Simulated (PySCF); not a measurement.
Gas-phase reaction: Ge3H8 + HF = GeH3F + 2 GeH3

Method: PySCF energies plus ideal-gas RRHO corrections (1 bar). † marks an energy on the PBE0/def2-TZVP geometry and frequencies; other levels use their own. 6-31G* has spherical d functions here. Open shells (unrestricted): GeH3 (multiplicity 2); the rest are closed-shell singlets. Ge: all electrons, no relativistic terms. GeH3: computed as isolated molecules; such fragments, hydroxides, amides, oligomers or adducts are transient or little studied in the gas.

PBE0/def2-SVP† gives ΔH°(298 K) = 254 kJ.

Problem. What do HF/def2-TZVP†, ωB97X-V/def2-TZVP†, HF/6-31G* give?

Solution. HF/def2-TZVP†: 146 kJ; ωB97X-V/def2-TZVP†: 267 kJ; HF/6-31G*: 140 kJ. For scale, ΔH°(298 K) is 254 kJ at this level, 258 kJ at ωB97M-V/def2-TZVP†, and runs from 140 to 316 kJ over the 18 levels computed.
